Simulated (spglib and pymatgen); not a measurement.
Eu(AlZn)2 in I4/mmm

```cif
data_Al4Eu2Zn4
_chemical_formula_sum 'Eu2 Al4 Zn4'
_space_group_name_H-M_alt 'I4/mmm'
_space_group_IT_number 139
_space_group_name_Hall '-I 4 2'
_cell_length_a 4.19411
_cell_length_b 4.19411
_cell_length_c 11.09629
_cell_angle_alpha 90.000
_cell_angle_beta 90.000
_cell_angle_gamma 90.000
loop_
_atom_site_label
_atom_site_type_symbol
_atom_site_symmetry_multiplicity
_atom_site_Wyckoff_symbol
_atom_site_fract_x
_atom_site_fract_y
_atom_site_fract_z
_atom_site_occupancy
Eu1 Eu 2 a 0.00000 0.00000 0.00000 1
Al1 Al 4 d 0.00000 0.50000 0.25000 1
Zn1 Zn 4 e 0.00000 0.00000 0.38779 1
```

**Question.** Decompose the zone-centre vibrations into irreducible representations and say which are IR or Raman active.

**Answer.** Point group 4/mmm, 5 atoms in the primitive cell, 15 modes. Γ = A1g + B1g + 2Eg + 3A2u + 3Eu. Acoustic: A2u + Eu. IR active: 2A2u + 2Eu. Raman active: A1g + B1g + 2Eg. Silent: none. (Labels as in phonopy's character tables, standard setting.)

**Question.** State what symmetry allows for the dielectric, piezoelectric and elastic tensors.

**Answer.** 
```
Quantity                                                                               Result
------------------------  -------------------------------------------------------------------
Point group                                                                             4/mmm
Centre of inversion                                                                       yes
Chiral (Sohncke) group                                                                     no
Spontaneous polarisation                                                            forbidden
Dielectric tensor                                       2 independent; non-zero ε11, ε22, ε33
Piezoelectric tensor                                                                 all zero
Elastic tensor            6 independent; non-zero C11, C12, C13, C22, C23, C33, C44, C55, C66
```

(Cartesian frame: a along x, b in the xy plane; Voigt indices.)

Structure: Materials Project mp-1225559, relaxed with DFT. (spglib and pymatgen; tolerance 0.01 Å.)
